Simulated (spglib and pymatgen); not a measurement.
Space group C2/m (No. 12); a = 13.015 Å, b = 3.984 Å, c = 6.850 Å, α = 90.00°, β = 119.02°, γ = 90.00°

```
atom  site  symmetry       x       y       z
----  ----  --------  ------  ------  ------
Te      4i         m  0.1211  0.0000  0.4536
Te      4i         m  0.3656  0.0000  0.0193
Rh      4i         m  0.2652  0.0000  0.2821
Rh      2a       2/m  0.0000  0.0000  0.0000
```

Generate every atomic position in the conventional cell.

14 atoms, in fractional coordinates:

```tsv
atom	x	y	z
Te	0.1211	0.0000	0.4536
Te	0.3789	0.5000	0.5464
Te	0.6211	0.5000	0.4536
Te	0.8789	0.0000	0.5464
Te	0.1344	0.5000	0.9807
Te	0.3656	0.0000	0.0193
Te	0.6344	0.0000	0.9807
Te	0.8656	0.5000	0.0193
Rh	0.2348	0.5000	0.7179
Rh	0.2652	0.0000	0.2821
Rh	0.7348	0.0000	0.7179
Rh	0.7652	0.5000	0.2821
Rh	0.0000	0.0000	0.0000
Rh	0.5000	0.5000	0.0000
```

Coordinates from mp-1025159 of the Materials Project (computed, not measured). (spglib and pymatgen; tolerance 0.01 Å.)
